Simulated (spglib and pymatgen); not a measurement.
## CeZnSi in P-6m2

Space group P-6m2 (No. 187); a = 4.165 Å, b = 4.165 Å, c = 4.270 Å, α = 90.00°, β = 90.00°, γ = 120.00°

| atom | site | symmetry | x | y | z |
|---|---|---|---|---|---|
| Ce | 1a | -6m2 | 0.0000 | 0.0000 | 0.0000 |
| Zn | 1d | -6m2 | 0.3333 | 0.6667 | 0.5000 |
| Si | 1f | -6m2 | 0.6667 | 0.3333 | 0.5000 |

Describe the stacking of atomic layers parallel to (101) and the surface mesh of an ideal cut.

Surface mesh 4.165 Å × 5.964 Å, angle 110.4°, area 23.28 Å². The stacking repeats (up to a lateral shift) every 2.755 Å. Layers (atoms within 0.1 Å grouped), per mesh:

| layer | height (Å) | atoms | gap to next (Å) |
|---|---|---|---|
| 1 | 0.00 | Zn | 0.46 |
| 2 | 0.46 | Ce | 0.46 |
| 3 | 0.92 | Si | 1.84 |

The structure is the DFT-relaxed one (GGA, GGA+U or r2SCAN) of Materials Project entry mp-1226464. Analysis: spglib and pymatgen, 0.01 Å.
